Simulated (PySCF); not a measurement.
Gas-phase reaction: (CH3)2Si + C3H6 (propylene) → SiH4 + C5H8 (cyclic)

Computed with PySCF and rigid-rotor harmonic-oscillator thermochemistry at 1 bar. † marks an energy on the PBE0/def2-TZVP geometry and frequencies; other levels use their own. CCSD(T) freezes the core. 6-31G* has spherical d functions here. All species are closed-shell singlets. B3LYP is the form with VWN-RPA correlation. No R ln 2 is added for the mirror-image form of (CH3)2Si. (CH3)2Si: computed as isolated molecules; such fragments, hydroxides, amides, oligomers or adducts are transient or little studied in the gas. CCSD(T) isn't extrapolated to the basis-set limit. The harmonic model lacks anharmonicity and excited electronic states, which grow with temperature; levels with a mode under 35 cm⁻¹ are left out. Internal rotation in (CH3)2Si, C3H6 (propylene) is treated as a harmonic vibration of one conformer, which makes the entropy rough.

```json
[
 {"level": "B3LYP/6-31G*", "ΔE electronic, kJ": "-88", "ΔH°(298 K), kJ": "-101", "ΔS°(298 K), J/K": "-69", "ΔG°(1400 K), kJ": "5"},
 {"level": "B3LYP/def2-TZVP†", "ΔE electronic, kJ": "-76", "ΔH°(298 K), kJ": "-87", "ΔS°(298 K), J/K": "-67", "ΔG°(1400 K), kJ": "17"},
 {"level": "BLYP/def2-TZVP†", "ΔE electronic, kJ": "-61", "ΔH°(298 K), kJ": "-73", "ΔS°(298 K), J/K": "-67", "ΔG°(1400 K), kJ": "31"},
 {"level": "CCSD(T)/def2-SVP†", "ΔE electronic, kJ": "-111", "ΔH°(298 K), kJ": "-123", "ΔS°(298 K), J/K": "-67", "ΔG°(1400 K), kJ": "-19"},
 {"level": "HF/6-31G*", "ΔE electronic, kJ": "-99", "ΔH°(298 K), kJ": "-111", "ΔS°(298 K), J/K": "-73", "ΔG°(1400 K), kJ": "3"},
 {"level": "PBE/def2-SVP", "ΔE electronic, kJ": "-102", "ΔH°(298 K), kJ": "-114", "ΔS°(298 K), J/K": "-68", "ΔG°(1400 K), kJ": "-10"},
 {"level": "PBE/def2-TZVP†", "ΔE electronic, kJ": "-82", "ΔH°(298 K), kJ": "-94", "ΔS°(298 K), J/K": "-67", "ΔG°(1400 K), kJ": "10"},
 {"level": "PBE0/def2-SVP†", "ΔE electronic, kJ": "-110", "ΔH°(298 K), kJ": "-122", "ΔS°(298 K), J/K": "-67", "ΔG°(1400 K), kJ": "-18"},
 {"level": "PBE0/def2-TZVP", "ΔE electronic, kJ": "-95", "ΔH°(298 K), kJ": "-107", "ΔS°(298 K), J/K": "-67", "ΔG°(1400 K), kJ": "-3"},
 {"level": "ωB97M-V/def2-TZVP†", "ΔE electronic, kJ": "-84", "ΔH°(298 K), kJ": "-96", "ΔS°(298 K), J/K": "-67", "ΔG°(1400 K), kJ": "8"}
]
```
ΔH° is lowest at CCSD(T)/def2-SVP† and highest at BLYP/def2-TZVP†. No reference value is set beside these.
